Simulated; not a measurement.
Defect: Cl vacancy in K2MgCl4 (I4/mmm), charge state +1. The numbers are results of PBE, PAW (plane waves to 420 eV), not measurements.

Input file:

Input for a build of the program from before 0.2:
```yaml
crystal:
  lattice:
    - [10.02267202, 0.0, 0.0]
    - [0.0, 10.02267202, 0.0]
    - [0.0, 0.0, 15.7479898]
  atoms:
    - { symbol: K, position: [0.2501362, 0.249193, 0.1346921] }
    - { symbol: K, position: [0.2502406, 0.7497012, 0.1414499] }
    - { symbol: K, position: [0.7513396, 0.2502512, 0.1412079] }
    - { symbol: K, position: [0.7489766, 0.750152, 0.1388498] }
    - { symbol: K, position: [-0.015099, -0.0136594, 0.3569242] }
    - { symbol: K, position: [-0.0132271, 0.5128909, 0.3571858] }
    - { symbol: K, position: [0.5132572, -0.0128662, 0.3572665] }
    - { symbol: K, position: [0.5137433, 0.513014, 0.3570924] }
    - { symbol: Mg, position: [-0.0005836, 0.0003552, -0.0006444] }
    - { symbol: Mg, position: [-0.0003627, 0.5005066, -0.0004581] }
    - { symbol: Mg, position: [0.499846, -0.000312, -0.0000373] }
    - { symbol: Mg, position: [0.5005215, 0.5002232, -0.0005757] }
    - { symbol: Cl, position: [0.2498651, 0.7500518, 0.3412269] }
    - { symbol: Cl, position: [0.7497627, 0.2484974, 0.3416242] }
    - { symbol: Cl, position: [0.7498673, 0.7508686, 0.3411779] }
    - { symbol: Cl, position: [0.0016338, 0.0047415, 0.160846] }
    - { symbol: Cl, position: [0.0031325, 0.4972083, 0.1608643] }
    - { symbol: Cl, position: [0.4964133, 0.0032914, 0.1609825] }
    - { symbol: Cl, position: [0.4979141, 0.4977915, 0.1607585] }
    - { symbol: Cl, position: [0.0000156, 0.2506957, 0.0006685] }
    - { symbol: Cl, position: [-0.0004564, 0.7501431, 0.0019111] }
    - { symbol: Cl, position: [0.4998665, 0.250162, 0.0013072] }
    - { symbol: Cl, position: [0.5001792, 0.750038, 0.0014657] }
    - { symbol: Cl, position: [0.24958, 0.0001038, 0.0014482] }
    - { symbol: Cl, position: [0.2503049, 0.4995597, 0.001572] }
    - { symbol: Cl, position: [0.7495986, -0.0001962, 0.0012262] }
    - { symbol: Cl, position: [0.7499347, 0.5002224, 0.0013194] }
    - { symbol: K, position: [-0.004915, -0.0054226, 0.6437487] }
    - { symbol: K, position: [-0.0063087, 0.5051669, 0.6436957] }
    - { symbol: K, position: [0.5058063, -0.0063566, 0.6439417] }
    - { symbol: K, position: [0.5042945, 0.5068999, 0.6435953] }
    - { symbol: K, position: [0.2492449, 0.2497993, 0.8645367] }
    - { symbol: K, position: [0.2498993, 0.7496648, 0.8585746] }
    - { symbol: K, position: [0.7488775, 0.2500448, 0.8586458] }
    - { symbol: K, position: [0.7504277, 0.749642, 0.8600857] }
    - { symbol: Mg, position: [0.2444365, 0.2470183, 0.5243723] }
    - { symbol: Mg, position: [0.2491889, 0.7500741, 0.4979103] }
    - { symbol: Mg, position: [0.7502181, 0.2501297, 0.4984648] }
    - { symbol: Mg, position: [0.7498479, 0.7498952, 0.5027526] }
    - { symbol: Cl, position: [-0.0003287, -0.0000666, 0.8411322] }
    - { symbol: Cl, position: [0.0009352, 0.5015549, 0.8410703] }
    - { symbol: Cl, position: [0.4983619, 0.0000023, 0.8411206] }
    - { symbol: Cl, position: [0.4991636, 0.5004893, 0.8410173] }
    - { symbol: Cl, position: [0.2483378, 0.2500515, 0.6687257] }
    - { symbol: Cl, position: [0.249671, 0.7500475, 0.65434] }
    - { symbol: Cl, position: [0.7509871, 0.2519456, 0.6546667] }
    - { symbol: Cl, position: [0.7485412, 0.7500951, 0.6589548] }
    - { symbol: Cl, position: [0.2498618, 0.0086963, 0.4911611] }
    - { symbol: Cl, position: [0.2498457, 0.4911203, 0.4913532] }
    - { symbol: Cl, position: [0.7492413, 0.0003669, 0.5011025] }
    - { symbol: Cl, position: [0.7496615, 0.4996614, 0.4994236] }
    - { symbol: Cl, position: [0.008071, 0.2496374, 0.4911249] }
    - { symbol: Cl, position: [-0.0001847, 0.7496424, 0.5002996] }
    - { symbol: Cl, position: [0.4916426, 0.2500714, 0.4923683] }
    - { symbol: Cl, position: [0.4994983, 0.7496503, 0.499447] }
  symmetry: { detect: false }
basis:
  ecutwfc: 420
  ecutrho_ratio: 4
  xc_grid: 2
kpoints:
  mp_grid: { grid: [1, 1, 1] }
hamiltonian:
  xc: pbe
  dispersion: none
  pseudopotentials: { kind: paw }
total_charge: 1
scf:
  occupations: { method: fermi_dirac, width: 0.01 }
  n_bands: 239
  lower_state_search: "off"
relax:
  f_tol: 0.025
  max_steps: 70
  adjacent_minimum: "off"
  escape_saddle: false
output:
  forces: true
```

What the program printed (shortened: later set-up and iteration lines, positions, band rows cut):

```
Relaxation: its limit of steps is 70 (relax.max_steps)
WARN dft: RAYON_NUM_THREADS=4 ignored (pool sized by the plan → 4); use --threads N
Pseudopotentials: kind: paw
Pseudopotential: K, paw, valence charge 9
Pseudopotential: Mg, paw, valence charge 10
Pseudopotential: Cl, paw, valence charge 7
Functional definition: PBE
Crystal: 55 atoms, lattice volume = 1581.948 Å³
Basis set: ecut = 420 eV, 30961 PW (Γ), exchange–correlation on 144×144×216 points (8 copies of the dense FFT grid, shifted against one another)
Bands: 239, of which v1, the nominal top of the filled ones, is band 220 counted from 1 (219 counted from 0)
Symmetry: 1 space group operations
k-points: 1
Initial density: superposition of atomic densities (neutral atoms scaled as one to the charged cell's electrons …
Initial wavefunctions: pseudopotential atomic-orbital guess
Eigensolver: davidson (1 slots, one band per worker (no LLC map))
Functional: x = pbe(κ = 0.804, μ = 0.2195149727645171), c = pbe(β = 0.06672455060314922)
SCF iter   1: F=—  HF=-73568.803709 eV  |F-HF|=—  |Δ(HF+E_count)|=         —  Δρ=2.81e-3  dr2=1.50e-1  ethr=1.77e-3  ⟨swp⟩=8.0  Hψ=1160  notcnv=0
all-band conjugate gradients solve this SCF's bands
preconditioner: auto → Resta (q_TF=auto, 2.204 Å⁻¹)
SCF iter   2: F=—  HF=-73568.744304 eV  |F-HF|=—  |Δ(HF+E_count)|=   5.94e-2  Δρ=1.06e-3  dr2=3.34e-2  ethr=3.42e-5  ⟨swp⟩=3.0  Hψ=515  notcnv=0  defer=14
SCF iter   3: F=—  HF=-73568.737082 eV  |F-HF|=—  |Δ(HF+E_count)|=   7.22e-3  Δρ=2.97e-4  dr2=3.27e-3  ethr=7.59e-6  ⟨swp⟩=3.0  Hψ=423  notcnv=0  defer=14
SCF iter   4: F=—  HF=-73568.741044 eV  |F-HF|=—  |Δ(HF+E_count)|=   3.96e-3  Δρ=8.99e-5  dr2=2.55e-4  ethr=7.44e-7  ⟨swp⟩=3.0  Hψ=447  notcnv=0  defer=14
SCF iter   5: F=—  HF=-73568.741222 eV  |F-HF|=—  |Δ(HF+E_count)|=   1.79e-4  Δρ=2.45e-5  dr2=2.86e-5  ethr=5.80e-8  ⟨swp⟩=2.0  Hψ=464  notcnv=0  defer=14
SCF iter   6: F=-73568.741228 eV  HF=-73568.741229 eV  |F-HF|=6.98e-7  |Δ(HF+E_count)|=   6.39e-6  Δρ=7.08e-6  dr2=1.40e-6  ethr=3.55e-9  ⟨swp⟩=4.0  Hψ=802  notcnv=0
SCF 1 converged in 6 iterations: F = -73568.741228 eV  dr2 = 1.40e-6
relax step   1: F+E_penalty+E_count = -73568.74122808 eV  Δ(F+E_penalty+E_count) = +0.000e0 eV  max|allowed force component| = 5.062e-1 eV/Å  Δτ_max = 0.0000 Å  (6 SCF iters, dr2 threshold 1.56e-5 eV, accepted)
density extrapolation: transplant  |δρ|_rms = 2.821e-2 e/Å³  SAD shift = 3.527e-2 e/Å³
SCF 2 converged in 5 iterations: F = -73568.788632 eV  dr2 = 2.20e-6
relax step   2: F+E_penalty+E_count = -73568.78863190 eV  Δ(F+E_penalty+E_count) = -4.740e-2 eV  max|allowed force component| = 2.108e-1 eV/Å  Δτ_max = 0.0627 Å  (5 SCF iters, dr2 threshold 1.60e-5 eV, accepted)
density extrapolation: transplant  |δρ|_rms = 2.822e-2 e/Å³  SAD shift = 2.698e-2 e/Å³
SCF 3 converged in 5 iterations: F = -73568.799921 eV  dr2 = 4.29e-7
relax step   3: F+E_penalty+E_count = -73568.79992131 eV  Δ(F+E_penalty+E_count) = -1.129e-2 eV  max|allowed force component| = 7.933e-2 eV/Å  Δτ_max = 0.0342 Å  (5 SCF iters, dr2 threshold 2.78e-6 eV, accepted)
density extrapolation: transplant  |δρ|_rms = 2.822e-2 e/Å³  SAD shift = 4.595e-2 e/Å³
SCF 4 converged in 6 iterations: F = -73568.798624 eV  dr2 = 3.11e-7
relax step   4: F+E_penalty+E_count = -73568.79862447 eV  Δ(F+E_penalty+E_count) = +1.297e-3 eV  max|allowed force component| = 9.801e-2 eV/Å  Δτ_max = 0.1109 Å  (6 SCF iters, dr2 threshold 8.91e-7 eV, rejected (line search))
density extrapolation: transplant  |δρ|_rms = 2.823e-2 e/Å³  SAD shift = 3.835e-2 e/Å³
SCF 5 converged in 7 iterations: F = -73568.811480 eV  dr2 = 1.17e-8
relax step   5: F+E_penalty+E_count = -73568.81148021 eV  Δ(F+E_penalty+E_count) = -1.156e-2 eV  max|allowed force component| = 4.230e-2 eV/Å  Δτ_max = 0.0554 Å  (7 SCF iters, accepted)
density extrapolation: transplant  |δρ|_rms = 2.822e-2 e/Å³  SAD shift = 3.496e-2 e/Å³
SCF 6 converged in 7 iterations: F = -73568.825319 eV  dr2 = 3.06e-8
relax step   6: F+E_penalty+E_count = -73568.82531918 eV  Δ(F+E_penalty+E_count) = -1.384e-2 eV  max|allowed force component| = 2.045e-2 eV/Å  Δτ_max = 0.0977 Å  (7 SCF iters, accepted)
density extrapolation: transplant  |δρ|_rms = 2.823e-2 e/Å³  SAD shift = 5.788e-2 e/Å³
SCF 7 converged in 7 iterations: F = -73568.820573 eV  dr2 = 2.90e-8
relax step   7: F+E_penalty+E_count = -73568.82057280 eV  Δ(F+E_penalty+E_count) = +4.746e-3 eV  max|allowed force component| = 5.339e-2 eV/Å  Δτ_max = 0.1485 Å  (7 SCF iters, rejected (line search))
density extrapolation: transplant  |δρ|_rms = 2.827e-2 e/Å³  SAD shift = 3.531e-2 e/Å³
SCF 8 converged in 7 iterations: F = -73568.831647 eV  dr2 = 1.21e-8
relax step   8: F+E_penalty+E_count = -73568.83164731 eV  Δ(F+E_penalty+E_count) = -6.328e-3 eV  max|allowed force component| = 2.044e-2 eV/Å  Δτ_max = 0.0720 Å  (7 SCF iters, accepted)
density extrapolation: transplant  |δρ|_rms = 2.825e-2 e/Å³  SAD shift = 2.991e-2 e/Å³
SCF 9 converged in 6 iterations: F = -73568.835894 eV  dr2 = 9.10e-8
the result that the run told at F = -73568.83164731 eV no longer stands …
relax step   9: F+E_penalty+E_count = -73568.83589416 eV  Δ(F+E_penalty+E_count) = -4.247e-3 eV  max|allowed force component| = 4.143e-2 eV/Å  Δτ_max = 0.0731 Å  (6 SCF iters, accepted)
density extrapolation: transplant  |δρ|_rms = 2.826e-2 e/Å³  SAD shift = 3.462e-2 e/Å³
SCF 10 converged in 5 iterations: F = -73568.845398 eV  dr2 = 1.58e-6
relax step  10: F+E_penalty+E_count = -73568.84539834 eV  Δ(F+E_penalty+E_count) = -9.504e-3 eV  max|allowed force component| = 4.127e-2 eV/Å  Δτ_max = 0.0954 Å  (5 SCF iters, dr2 threshold 1.71e-6 eV, accepted)
density extrapolation: transplant  |δρ|_rms = 2.828e-2 e/Å³  SAD shift = 5.313e-2 e/Å³
SCF 11 converged in 6 iterations: F = -73568.864614 eV  dr2 = 2.04e-7
relax step  11: F+E_penalty+E_count = -73568.86461397 eV  Δ(F+E_penalty+E_count) = -1.922e-2 eV  max|allowed force component| = 8.058e-2 eV/Å  Δτ_max = 0.1645 Å  (6 SCF iters, dr2 threshold 1.69e-6 eV, accepted)
density extrapolation: transplant  |δρ|_rms = 2.832e-2 e/Å³  SAD shift = 3.622e-2 e/Å³
SCF 12 converged in 5 iterations: F = -73568.881390 eV  dr2 = 1.48e-6
relax step  12: F+E_penalty+E_count = -73568.88139028 eV  Δ(F+E_penalty+E_count) = -1.678e-2 eV  max|allowed force component| = 7.561e-2 eV/Å  Δτ_max = 0.0816 Å  (5 SCF iters, dr2 threshold 6.44e-6 eV, accepted)
density extrapolation: transplant  |δρ|_rms = 2.832e-2 e/Å³  SAD shift = 1.104e-1 e/Å³
SCF 13 converged in 6 iterations: F = -73568.816935 eV  dr2 = 8.02e-7
relax step  13: F+E_penalty+E_count = -73568.81693517 eV  Δ(F+E_penalty+E_count) = +6.446e-2 eV  max|allowed force component| = 3.610e-1 eV/Å  Δτ_max = 0.2000 Å  (6 SCF iters, dr2 threshold 5.03e-6 eV, rejected (line search))
density extrapolation: transplant  |δρ|_rms = 2.831e-2 e/Å³  SAD shift = 9.564e-2 e/Å³
SCF 14 converged in 7 iterations: F = -73568.897048 eV  dr2 = 3.56e-8
relax step  14: F+E_penalty+E_count = -73568.89704836 eV  Δ(F+E_penalty+E_count) = -1.566e-2 eV  max|allowed force component| = 2.098e-2 eV/Å  Δτ_max = 0.0743 Å  (7 SCF iters, accepted)
density extrapolation: transplant  |δρ|_rms = 2.831e-2 e/Å³  SAD shift = 1.484e-2 e/Å³
SCF 15 converged in 6 iterations: F = -73568.898044 eV  dr2 = 8.20e-8
relax step  15: F+E_penalty+E_count = -73568.89804436 eV  Δ(F+E_penalty+E_count) = -9.960e-4 eV  max|allowed force component| = 2.330e-2 eV/Å  Δτ_max = 0.0387 Å  (6 SCF iters, accepted)
SCF converged after 6 iterations
Free energy (F): -73568.898044 eV
Harris-Foulkes:  -73568.898044 eV  (|F-HF|=8.27e-9)
Internal energy: -73568.898044 eV  (E = F + TS)
E sigma→0 (E₀):  -73568.898044 eV
Fermi energy:    3.582183 eV
--- Per-component energies (eV) ---
  E_band       = -5536.853310
  E_kinetic    = 9681.388408
  E_local      = -35291.116018  (includes V_loc(G=0)·N_el)
  E_nonlocal   = 1842.171448
  E_hartree    = 12782.161528
  E_xc         = -5728.306196
  E_vxc        = -6736.446634  (∫ρ·V_xc dr)
  E_paw        = -35291.230341  (= ΣΔE_a)
  E_vpaw       = -597.178460  (= ΣTr[D̂ρ^β])
  E_aug_tail   = 0.002718  (compensation charges beyond the density's cutoff)
  E_ewald      = -21563.969591
  E_smearing   = -0.000000  (= −TS)
  E_closure    = -0.000000  (closes the sum)
  E_deformation_potential = 9.572998  (in the stress; not in F)
  Σ components = -73568.898044   (vs F -73568.898044, Δ=0.00e0)
  [band-id]    e_kinetic+e_local+e_nonlocal+2·e_hartree+e_vxc+e_vpaw+e_augmentation_tail = -5536.855482   (vs E_band -5536.853310, Δ=-2.17e-3)
--- Forces (eV/Å), atoms counted from 1 ---
  atom   1  K     -0.00949498     0.00045425     0.00151033
  atom   2  K      0.00271991     0.00054559     0.00872129
  atom   3  K      0.00215468     0.00081507     0.00270580
  atom   4  K      0.00699858     0.00049185     0.00182429
  atom   5  K     -0.00017168     0.00283124     0.00777420
  atom   6  K      0.00123977    -0.00195642     0.00569738
  atom   7  K     -0.00067488    -0.00052091     0.00699163
  atom   8  K      0.00093820     0.00151079     0.00655141
  atom   9  Mg     0.00003898     0.00427152     0.00143265
  atom  10  Mg    -0.00117461    -0.00444497     0.00286541
  atom  11  Mg     0.00298654    -0.00351917    -0.00327292
  atom  12  Mg     0.00329834     0.00433071    -0.00037368
  atom  13  Cl    -0.00116429    -0.00122947    -0.00672045
  atom  14  Cl     0.00054578    -0.00446174    -0.01215382
  atom  15  Cl    -0.00068514    -0.00474633    -0.00540848
  atom  16  Cl     0.00556832     0.00754004    -0.00963397
  atom  17  Cl     0.00551495    -0.00883646    -0.00588700
  atom  18  Cl    -0.00149508     0.00210275    -0.01138961
  atom  19  Cl    -0.00304577    -0.00318384    -0.01137353
  atom  20  Cl     0.00146283     0.00179026     0.00405224
  atom  21  Cl    -0.00043157     0.00162146     0.00449460
  atom  22  Cl     0.00098029     0.00005626     0.00736971
  atom  23  Cl     0.00148948     0.00074977     0.00386165
  atom  24  Cl    -0.00551463    -0.00065028     0.01182417
  atom  25  Cl    -0.00219533    -0.00008827     0.00752428
  atom  26  Cl    -0.00524737     0.00079452    -0.00071028
  atom  27  Cl    -0.00338386    -0.00244087    -0.00018286
  atom  28  K      0.00336854     0.00067171    -0.00545056
  atom  29  K      0.00075023     0.00000511    -0.00382419
  atom  30  K      0.00412565    -0.00403372    -0.00086617
  atom  31  K      0.00537246     0.00468241    -0.00256699
  atom  32  K     -0.00490968     0.00009836     0.00135183
  atom  33  K     -0.00343982     0.00014241    -0.00963643
  atom  34  K     -0.00196899    -0.00084362    -0.00612608
  atom  35  K      0.00995538     0.00043929    -0.00329721
  atom  36  Mg    -0.00313733     0.00100602    -0.00907197
  atom  37  Mg     0.00700873    -0.00050616    -0.00168408
  atom  38  Mg    -0.01197028    -0.00006386     0.00788220
  atom  39  Mg    -0.00554647     0.00181666     0.01289680
  atom  40  Cl    -0.00346707    -0.00788140    -0.00666920
  atom  41  Cl    -0.00605775     0.00581225    -0.00661730
  atom  42  Cl     0.00258247     0.00240061     0.00312223
  atom  43  Cl     0.00145888    -0.00307378     0.00480785
  atom  44  Cl     0.00046996     0.00060221     0.00474547
  atom  45  Cl    -0.00079171    -0.00087218     0.00528621
  atom  46  Cl     0.00046088    -0.00241950     0.02330193
  atom  47  Cl    -0.00494737    -0.00288324    -0.00139727
  atom  48  Cl     0.01028891    -0.00031415     0.00374667
  atom  49  Cl    -0.00187532     0.00085549     0.00013235
  atom  50  Cl    -0.00349833     0.01097536    -0.00626136
  atom  51  Cl     0.00392032     0.00693130    -0.00401147
  atom  52  Cl    -0.01237106     0.00565397    -0.00955232
  atom  53  Cl     0.00175655    -0.00665299    -0.00456590
  atom  54  Cl     0.00757299    -0.00787217    -0.00371168
  atom  55  Cl     0.00377213     0.00146137    -0.00007326
  max |Σ_I F_I| component: 1.40e-4 eV/Å
--- Band table ---
  band table: none
--- Relaxed structure (15 steps of the walk, 12 accepted, 0 SCFs on fresh bases) ---
  F+E_penalty+E_count = -73568.89804436 eV   max|allowed force component| = 2.330e-2 eV/Å
```
